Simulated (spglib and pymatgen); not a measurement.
# Rb3Os2Br9 in P6₃/mmc

Space group P6₃/mmc (No. 194); a = b = 7.4886 Å, c = 18.2205 Å, α = β = 90.00°, γ = 120.00°

```tsv
atom	site	symmetry	x	y	z
Rb	4f	3m.	0.6667	0.3333	0.0644
Rb	2b	-6m2	0.0000	0.0000	0.2500
Os	4f	3m.	0.3333	0.6667	0.1760
Br	6h	mm2	0.0012	0.5006	0.2500
Br	12k	.m.	0.1761	0.3521	0.0955
```

Task: Decompose the zone-centre vibrations into irreducible representations and say which are IR or Raman active.

Result: Point group 6/mmm, 28 atoms in the primitive cell, 84 modes. Γ = 5A1g + 2A2g + 6B1g + B2g + 6E1g + 8E2g + A1u + 6A2u + 2B1u + 5B2u + 8E1u + 6E2u. Acoustic: A2u + E1u. IR active: 5A2u + 7E1u. Raman active: 5A1g + 6E1g + 8E2g. Silent: 2A2g + 6B1g + B2g + A1u + 2B1u + 5B2u + 6E2u. (Labels as in phonopy's character tables, standard setting.)

Coordinates from mp-30167 of the Materials Project (computed, not measured). Worked out with spglib and pymatgen to 0.01 Å.
